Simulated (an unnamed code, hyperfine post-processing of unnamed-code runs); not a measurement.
# Reading the 7Li spectrum of Li4Mn3O8

Calculated values: DFT, PBEsol+U, plane-wave PAW, default files (PAW set soft_2), collinear spin, scalar-relativistic (unnamed code), contact and point-dipole shifts scaled to 320 K with Θ = 0 K (a pure Curie law); spin-only moments, above the ordering temperature.

```xyz
15
Lattice="2.8746 1.6597 5.0907 -2.8746 1.6597 5.0907 0.0000 -3.3193 5.0907" Properties=species:S:1:pos:R:3 pbc="T T T"
Mn   -1.4373    0.8298    2.5453
Mn    1.4373    0.8298    2.5453
Mn    0.0000   -1.6597    2.5453
O     1.5171   -0.8759    8.6724
O    -1.5171   -0.8759    8.6724
O     0.0000    1.7518    8.6724
O     0.0000    0.0000    3.5400
O    -1.5171    0.8759    6.5995
O     1.5171    0.8759    6.5995
O     0.0000   -1.7518    6.5995
O     0.0000    0.0000   11.7320
Li    0.0000    0.0000    5.4749
Li    0.0000    0.0000    7.6360
Li    0.0000    0.0000    9.7971
Li    0.0000    0.0000    0.0000
```

7Li MAS at 4.7 T (77.8 MHz), 30 kHz, 320 K; contact and dipolar shift alone, no orbital or quadrupolar part; lines under 1.5 % of the strongest are left out. NMR lines, with heights relative to the strongest:

| position (ppm) | intensity |
| --- | --- |
| -424.0 | 5.0 |
| -106.6 | 1.6 |
| -38.3 | 53 |
| 279.1 | 3.8 |
| 347.4 | 100 |
| 535.2 | 6.4 |
| 664.9 | 8.0 |
| 733.1 | 27 |
| 920.9 | 24 |
| 1050.6 | 7.3 |
| 1118.8 | 15 |
| 1306.6 | 23 |
| 1436.3 | 10 |
| 1504.6 | 2.2 |
| 1692.3 | 12 |
| 1822.0 | 3.9 |
| 2078.1 | 2.7 |
| 2207.7 | 10 |
| 2463.8 | 13 |
| 2593.5 | 17 |
| 2849.5 | 8.3 |
| 2979.2 | 26 |
| 3235.2 | 6.2 |
| 3364.9 | 11 |
| 3620.9 | 2.3 |
| 3750.6 | 2.0 |

Q: Find the isotropic shifts among the lines and assign them to the Li sites.

Sidebands are spaced by 386 ppm (the spinning rate over the resonance of 77.8 MHz). An isotropic line need not be the tallest: it is the area-weighted centre of its own family of sidebands, and the one that stays put when the rate is changed. Isotropic shifts: 347 ppm for atom 12 and the 1 atom equivalent to it (9 Mn through links of 121 to 128° (9)), reduced anisotropy 847 ppm; 2208 ppm for atom 13 (6 Mn through links of 93° (12)), reduced anisotropy -2252 ppm; 1692 ppm for atom 15 (6 Mn through links of 96° (12)), reduced anisotropy 1972 ppm. The families' total areas stand as 2:1:1; where areas are equal the match rests on the calculation.

Measured cost of this study's runs, whether or not they are used above (unnamed code, Li4Mn3O8, 15 atoms, cutoff 420 eV), all on 4 threads of Arm Neoverse V1, shared host:

| run | level | k-mesh | runs | wall time |
| --- | --- | --- | --- | --- |
| relaxation of atoms and fields at the nuclei | PBEsol+U, spin-polarised | 4×4×4 | 1 | 22 s |
| SCF and fields at the nuclei | PBEsol+U, spin-polarised | 5×5×5 | 3 | 12 to 25 s each |
| SCF and fields at the nuclei | LDA+U, spin-polarised | 5×5×5 | 1 | 12 s |
| SCF and fields at the nuclei (altered settings) | PBEsol+U, spin-polarised | 5×5×5 | 1 | 83 s |

[Logs are printed without paths, hosts, clocks, repeated set-up lines and the standing remarks that a program may print on its own settings, such as how far it seeks lower states.]

[Hosts, paths, dates, database ids (printed as entryN), source tags and the programs' standing remarks are cut or masked in the printed files.]
